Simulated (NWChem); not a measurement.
# C3H3F3; SMILES F/C=C\C(F)F

```xyz
9

F      0.6805     2.1075     0.0000
C     -0.5661     1.6006     0.0000
C     -0.8043     0.2943     0.0000
C      0.2675    -0.7425     0.0000
F      0.1317    -1.5487     1.1008
F      0.1317    -1.5487    -1.1008
H     -1.3245     2.3772     0.0000
H     -1.8308    -0.0573     0.0000
H      1.2778    -0.3257     0.0000
```
Atoms are numbered in this order, from 1.

All runs: NWChem. Medium grid unless said otherwise, to which SCAN and Minnesota functionals are sensitive. All runs use the structure optimised with B3LYP/6-31G* (spherical d).

Q: Order these by “orbital gap (eV)”, lowest first: B3LYP/def2-SVP; PBE/def2-SVP; PBE0/def2-SVP; M06-2X/def2-SVP; r2SCAN/def2-SVP.

A: PBE/def2-SVP (5.47), r2SCAN/def2-SVP (5.96), B3LYP/def2-SVP (7.36), PBE0/def2-SVP (7.86), M06-2X/def2-SVP (10.18)
